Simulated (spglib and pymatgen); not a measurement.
```cif
data_Ce3Mg3Pd3
_chemical_formula_sum 'Ce3 Mg3 Pd3'
_space_group_name_H-M_alt 'P-62m'
_space_group_IT_number 189
_space_group_name_Hall 'P -6 -2'
_cell_length_a 7.67040
_cell_length_b 7.67040
_cell_length_c 4.10543
_cell_angle_alpha 90.000
_cell_angle_beta 90.000
_cell_angle_gamma 120.000
loop_
_atom_site_label
_atom_site_type_symbol
_atom_site_symmetry_multiplicity
_atom_site_Wyckoff_symbol
_atom_site_fract_x
_atom_site_fract_y
_atom_site_fract_z
_atom_site_occupancy
Ce1 Ce 3 g 0.41643 0.41643 0.50000 1
Mg1 Mg 3 f 0.00000 0.23687 0.00000 1
Pd1 Pd 1 b 0.00000 0.00000 0.50000 1
Pd2 Pd 2 c 0.33333 0.66667 0.00000 1
```

Task: Decompose the zone-centre vibrations into irreducible representations and say which are IR or Raman active.

Result: Point group -6m2, 9 atoms in the primitive cell, 27 modes. Γ = 2A1' + 2A2' + 7E' + A1'' + 4A2'' + 2E''. Acoustic: E' + A2''. IR active: 6E' + 3A2''. Raman active: 2A1' + 6E' + 2E''. Silent: 2A2' + A1''. (Labels as in phonopy's character tables, standard setting.)

Task: State what symmetry allows for the dielectric, piezoelectric and elastic tensors.

Result: 
| Quantity | Result |
|---|---|
| Point group | -6m2 |
| Centre of inversion | no |
| Chiral (Sohncke) group | no |
| Spontaneous polarisation | forbidden |
| Dielectric tensor | 2 independent; non-zero ε11, ε22, ε33 |
| Piezoelectric tensor | 1 independent; non-zero d11, d12, d26 |
| Elastic tensor | 5 independent; non-zero C11, C12, C13, C22, C23, C33, C44, C55, C66 |

(Cartesian frame: a along x, b in the xy plane; Voigt indices.)

The structure is the DFT-relaxed one (GGA, GGA+U or r2SCAN) of Materials Project entry mp-19731. Worked out with spglib and pymatgen to 0.01 Å.
